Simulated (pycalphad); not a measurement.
Computed with pycalphad from the COST 507 light-alloy database (1999), at 1 atm. These are 1990s assessments: newer ones move some temperatures and phases. Phase fractions are per mole of atoms.

Task: Compare equilibrium and Scheil-Gulliver solidification of Zn-75.9Al (at.%).

Result: Both start at the liquidus, 853 K. In full equilibrium the last liquid goes at 761 K (range 92 K), and at 730 K the alloy holds FCC_A1. With no diffusion in the solid (Scheil-Gulliver, steps of 2 K) the liquid lasts to an invariant point at 654 K (range 199 K), where the last 0.09 of it freezes; the solid then holds FCC_A1 0.94, HCP_ZN 0.06.

```json
[
 {"last step ahead of the change, T (K)": "853", "liquid left there": "1.00", "liquid composition there (at.%)": "75.9 Al", "solids forming below it": "FCC_A1"},
 {"last step ahead of the change, T (K)": "654", "liquid left there": "0.09", "liquid composition there (at.%)": "11.7 Al", "solids forming below it": "FCC_A1 + HCP_ZN"}
]
```
Solids once formed stay as they are in this model, so peritectic reactions do not proceed; the changes are located to one step.

FCC_A1 is fcc; HCP_ZN is hcp (Zn).
